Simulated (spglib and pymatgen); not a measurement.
LuZnRh: a form to analyse

```
CELL_PARAMETERS angstrom
      6.78209     0.00000     0.00000
      0.00000     3.92902     0.00000
      0.00000     0.00000     7.98166
ATOMIC_POSITIONS crystal
  Lu 0.54196 0.25000 0.18178
  Lu 0.45804 0.75000 0.81822
  Lu 0.95804 0.75000 0.68178
  Lu 0.04196 0.25000 0.31822
  Zn 0.63423 0.25000 0.56272
  Zn 0.36577 0.75000 0.43728
  Zn 0.86577 0.75000 0.06272
  Zn 0.13423 0.25000 0.93728
  Rh 0.75075 0.25000 0.87429
  Rh 0.24925 0.75000 0.12571
  Rh 0.74925 0.75000 0.37429
  Rh 0.25075 0.25000 0.62571
```

Write the same structure as an XYZ file.


```xyz
12
Lattice="6.7821 0.0000 0.0000 0.0000 3.9290 0.0000 0.0000 0.0000 7.9817" Properties=species:S:1:pos:R:3 pbc="T T T"
Lu     3.6756     0.9823     1.4509
Lu     3.1065     2.9468     6.5308
Lu     6.4975     2.9468     5.4417
Lu     0.2846     0.9823     2.5399
Zn     4.3014     0.9823     4.4914
Zn     2.4807     2.9468     3.4902
Zn     5.8717     2.9468     0.5006
Zn     0.9104     0.9823     7.4811
Rh     5.0917     0.9823     6.9783
Rh     1.6904     2.9468     1.0034
Rh     5.0815     2.9468     2.9875
Rh     1.7006     0.9823     4.9942
```

Coordinates from mp-1210650 of the Materials Project (computed, not measured). (spglib and pymatgen; tolerance 0.01 Å.)
